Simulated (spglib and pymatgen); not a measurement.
CoF3 in P-1

Space group P-1 (No. 2); a = 4.763 Å, b = 4.790 Å, c = 5.149 Å, α = 63.02°, β = 62.70°, γ = 60.74°

| atom | site | symmetry | x | y | z |
|---|---|---|---|---|---|
| Co | 1a | -1 | 0.0000 | 0.0000 | 0.0000 |
| Co | 1h | -1 | 0.5000 | 0.5000 | 0.5000 |
| F | 2i | 1 | 0.2503 | 0.8763 | 0.2608 |
| F | 2i | 1 | 0.6052 | 0.2563 | 0.2544 |
| F | 2i | 1 | 0.1202 | 0.3849 | 0.7509 |

Problem. Generate every atomic position in the conventional cell.

Solution. 8 atoms, in fractional coordinates:

```
atom       x       y       z
----  ------  ------  ------
Co    0.0000  0.0000  0.0000
Co    0.5000  0.5000  0.5000
F     0.2503  0.8763  0.2608
F     0.7497  0.1237  0.7392
F     0.3948  0.7437  0.7456
F     0.6052  0.2563  0.2544
F     0.1202  0.3849  0.7509
F     0.8798  0.6151  0.2491
```

The structure is the DFT-relaxed one (GGA, GGA+U or r2SCAN) of Materials Project entry mp-559473. Worked out with spglib and pymatgen to 0.01 Å.
